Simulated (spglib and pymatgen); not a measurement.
# PdPb2F6: one structure

The cell below is in an arbitrary setting: basis, origin, orientation and order of atoms are not standard.

```xyz
18
Lattice="16.7481 0.0000 0.0000 8.3741 -2.9546 -5.8997 -8.3741 2.9546 0.0000" Properties=species:S:1:pos:R:3 pbc="T T T"
F      5.5098    -1.2229    -3.8427
F      2.7447     1.2785    -1.3866
F      8.2749    -0.6775    -4.3364
F     16.6490    -0.6775    -3.3491
F      8.2749     1.2785    -0.3992
F     13.8838    -1.2229    -3.8427
F     11.1187     1.2785    -0.3992
F     -2.8643     1.8239    -0.8929
F     11.1187    -0.6775    -4.3364
F      5.5098     1.8239    -0.8929
F      2.7447    -0.6775    -3.3491
F     -0.0991     1.2785    -1.3866
Pb    12.4145    -2.6542    -5.3177
Pb    23.7272    -2.6542    -5.3177
Pb    12.4145     0.3005    -2.3678
Pb     6.9791     0.3005    -2.3678
Pd     1.3228     0.3005    -2.3678
Pd    18.0709    -2.6542    -5.3177
```

**Question.** Reduce this cell to its standard setting and name the space group.

**Answer.** Orthorhombic, point group mmm, Pearson symbol oS36; the primitive cell holds 18 atoms. Sites, in one of the equivalent choices of origin:

Space group Cmce (No. 64); a = 16.7481 Å, b = 5.9093 Å, c = 5.8997 Å, α = 90.00°, β = 90.00°, γ = 90.00°

```json
[
 {"atom": "Pd", "site": "4a", "symmetry": "2/m..", "x": "0.0000", "y": "0.0000", "z": "0.0000"},
 {"atom": "Pb", "site": "8d", "symmetry": "2..", "x": "0.3377", "y": "0.0000", "z": "0.0000"},
 {"atom": "F", "site": "8e", "symmetry": ".2.", "x": "0.2500", "y": "0.2578", "z": "0.2500"},
 {"atom": "F", "site": "16g", "symmetry": "1", "x": "0.0849", "y": "0.1655", "z": "0.1663"}
]
```

Structure: Materials Project mp-1209528, relaxed with DFT. (spglib and pymatgen; tolerance 0.01 Å.)
